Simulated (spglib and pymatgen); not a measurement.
# Rb$_{2}$CoSe$_{2}$: a form to analyse

Space group Ibam (No. 72); a = 7.2280 Å, b = 13.7796 Å, c = 6.5490 Å, α = β = γ = 90.00°

```json
[
 {"atom": "Rb", "site": "8j", "symmetry": "..m", "x": "0.3275", "y": "0.1452", "z": "0.0000"},
 {"atom": "Co", "site": "4a", "symmetry": "222", "x": "0.0000", "y": "0.0000", "z": "0.2500"},
 {"atom": "Se", "site": "8j", "symmetry": "..m", "x": "0.3267", "y": "0.4035", "z": "0.0000"}
]
```

Treat the ions as point charges Rb +1, Co +2, Se -2: what are the Madelung potentials and the lattice sum per formula unit?

Ewald energy -59.41 eV per Rb2CoSe2 (-5732 kJ/mol). Potentials: Rb (8j) -7.15 V, Co (4a) -18.76 V, Se (8j) 16.75 V (zero of potential: the cell average). This is the point-charge term alone, without repulsion, polarisation or covalency.

Coordinates from mp-8769 of the Materials Project (computed, not measured). By spglib and pymatgen, symprec 0.01 Å.
